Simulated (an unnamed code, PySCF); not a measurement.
C2H2, SMILES [C]=C (connectivity only; charge and spin as stated), neutral, multiplicity 1.

Geometry: PBE0-D3(BJ)/def2-TZVPD. The isomer is the one that the SMILES or the coordinates give; other isomers of the formula were not compared.

Vertical ionisation energy (IE) and electron affinity (EA) in eV. Rows of orbital energies are one-electron estimates. Where ΔSCF, EOM or ADC give a negative EA the extra electron is unbound and the value depends on the basis.

```
level                                                                    IE    EA
--------------------------------------------------------------------  -----  ----
−ε(HOMO), −ε(LUMO), M06-2X/def2-TZVPD (PySCF)                          9.88  1.58
−ε(HOMO), −ε(LUMO), CAM-B3LYP/def2-TZVPD (PySCF)                      10.07  1.48
−ε(HOMO), −ε(LUMO), PBE/def2-TZVPD (PySCF)                             6.96  4.00
EOM-CCSD/aug-cc-pVDZ (PySCF)                                          11.27  0.16
ADC(2)/aug-cc-pVDZ (PySCF)                                            10.89  0.49
ΔSCF, PBE0/def2-TZVPD (unnamed code), final states of multiplicity 2 and 2  11.18  0.48
ΔSCF, PBE/def2-TZVPD (unnamed code), final states of multiplicity 2 and 2   11.12  0.49
```

### Question
What vertical singlet–triplet gap does ΔSCF give with PBE0/def2-TZVPD (unnamed code) and with PBE/def2-TZVPD (unnamed code)? (Estimate from the structure and the level; the computed values follow.)

### Answer
1.82 and 1.91 eV (triplet above singlet where positive).

### Question
Give the lowest 1s main lines (those of the lightest heavy element) from CVS-ADC(2)-x/aug-cc-pVDZ (PySCF, non-relativistic), with pole strengths. (Estimate from the structure and the level; the computed values follow.)

### Answer
292.5 eV (1.51), 295.2 eV (1.44).

### Question
Beyond the first one, list the lowest photoelectron lines from PySCF 2.14.0 with ADC(2)/aug-cc-pVDZ with their pole strengths (two spins summed). (The exact figures need the calculation; the answer reports its results.)

### Answer
11.23 eV (1.82), 15.98 eV (1.80), 18.03 eV (1.75).
